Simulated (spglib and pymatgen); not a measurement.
```yaml
crystal:
  lattice:
    - [7.53329, 0.00000, 0.00000]
    - [0.00000, 7.72200, 0.00000]
    - [0.00000, 0.00000, 3.77392]
  atoms:
    - { symbol: Nd, position: [0.67023, 0.81727, 0.50000] }
    - { symbol: Nd, position: [0.32977, 0.18273, 0.50000] }
    - { symbol: Nd, position: [0.17023, 0.68273, 0.50000] }
    - { symbol: Nd, position: [0.82977, 0.31727, 0.50000] }
    - { symbol: In, position: [0.50000, 0.50000, 0.00000] }
    - { symbol: In, position: [0.00000, 0.00000, 0.00000] }
    - { symbol: Ni, position: [0.12461, 0.38984, 0.00000] }
    - { symbol: Ni, position: [0.87539, 0.61016, 0.00000] }
    - { symbol: Ni, position: [0.62461, 0.11016, 0.00000] }
    - { symbol: Ni, position: [0.37539, 0.88984, 0.00000] }
```

### Question
Compute the reciprocal basis b1, b2, b3 (a_i·b_j = 2π δ_ij).

### Answer
rows in 1/Å:
```
0.8341  0.0000  0.0000
0.0000  0.8137  0.0000
0.0000  0.0000  1.6649
```

Zone volume 1.130 Å⁻³.

### Question
Reduce the Γ-centred 6×6×12 Monkhorst–Pack mesh by symmetry and time reversal: how many points are left?

### Answer
112 of 432.

The structure is the DFT-relaxed one (GGA, GGA+U or r2SCAN) of Materials Project entry mp-1079588. By spglib and pymatgen, symprec 0.01 Å.
